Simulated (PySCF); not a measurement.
Gas-phase reaction: 2 SnHCl + 2 SnCl₃ ⇌ 4 SnCl₂ + H₂

Method: PySCF energies plus ideal-gas RRHO corrections (1 bar). † marks an energy on the PBE0/def2-TZVP geometry and frequencies. MP2 freezes the core. Open shells (unrestricted): SnCl₃ (multiplicity 2); the rest are closed-shell singlets. Sn: scalar-relativistic def2 core potential, no spin-orbit coupling. SnHCl, SnCl₃: computed as isolated molecules; such fragments, hydroxides, amides, oligomers or adducts are transient or little studied in the gas. MP2 isn't extrapolated to the basis-set limit; its ΔH°(298 K) is -302.0 kJ in def2-SVP and -374.1 kJ in def2-TZVPP. The harmonic model lacks anharmonicity and excited electronic states, which grow with temperature; levels with a mode under 35 cm⁻¹ are left out. Soft modes under 120 cm⁻¹ make the harmonic entropy rough for SnCl₃, SnCl₂.

ΔH° and ΔS° at 298 K: M06-2X/def2-TZVP† -309 kJ, 104 J/K; MP2/def2-TZVPP† -374 kJ, 104 J/K; PBE/def2-TZVP† -352 kJ, 104 J/K; PBE0/def2-SVP† -324 kJ, 104 J/K.

Q: With the heat capacities included, give log10 K (1 bar) at 600, 1400, 1600, 2000, 2500 K from M06-2X/def2-TZVP†, MP2/def2-TZVPP†, PBE/def2-TZVP†, PBE0/def2-SVP†.

A: 
```tsv
T (K)	M06-2X/def2-TZVP†	MP2/def2-TZVPP†	PBE/def2-TZVP†	PBE0/def2-SVP†
600	32.4	38.0	36.0	33.6
1400	16.8	19.2	18.4	17.3
1600	15.3	17.4	16.7	15.8
2000	13.2	14.9	14.3	13.6
2500	11.4	12.8	12.3	11.8
```
